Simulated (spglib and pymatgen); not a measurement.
**YbCu in Pnma**

```cif
data_Cu4Yb4
_chemical_formula_sum 'Yb4 Cu4'
_space_group_name_H-M_alt 'Pnma'
_space_group_IT_number 62
_space_group_name_Hall '-P 2ac 2n'
_cell_length_a 7.25496
_cell_length_b 4.27558
_cell_length_c 5.59677
_cell_angle_alpha 90.000
_cell_angle_beta 90.000
_cell_angle_gamma 90.000
loop_
_atom_site_label
_atom_site_type_symbol
_atom_site_symmetry_multiplicity
_atom_site_Wyckoff_symbol
_atom_site_fract_x
_atom_site_fract_y
_atom_site_fract_z
_atom_site_occupancy
Yb1 Yb 4 c 0.18059 0.25000 0.13148 1
Cu1 Cu 4 c 0.03297 0.25000 0.61486 1
```

### Question
Describe the stacking of atomic layers parallel to (110) and the surface mesh of an ideal cut.

### Answer
Surface mesh 5.597 Å × 8.421 Å, angle 90.0°, area 47.13 Å². The stacking repeats (up to a lateral shift) every 3.684 Å. Layers (atoms within 0.1 Å grouped), per mesh:

```json
[
 {"layer": "1", "height (Å)": "0.00", "atoms": "Yb", "gap to next (Å)": "0.51"},
 {"layer": "2", "height (Å)": "0.51", "atoms": "Yb", "gap to next (Å)": "0.54"},
 {"layer": "3", "height (Å)": "1.06", "atoms": "Cu", "gap to next (Å)": "0.24"},
 {"layer": "4", "height (Å)": "1.30", "atoms": "Cu", "gap to next (Å)": "0.54"},
 {"layer": "5", "height (Å)": "1.84", "atoms": "Yb", "gap to next (Å)": "0.51"},
 {"layer": "6", "height (Å)": "2.35", "atoms": "Yb", "gap to next (Å)": "0.54"},
 {"layer": "7", "height (Å)": "2.90", "atoms": "Cu", "gap to next (Å)": "0.24"},
 {"layer": "8", "height (Å)": "3.14", "atoms": "Cu", "gap to next (Å)": "0.54"}
]
```

Coordinates from mp-1937 of the Materials Project (computed, not measured). Worked out with spglib and pymatgen to 0.01 Å.
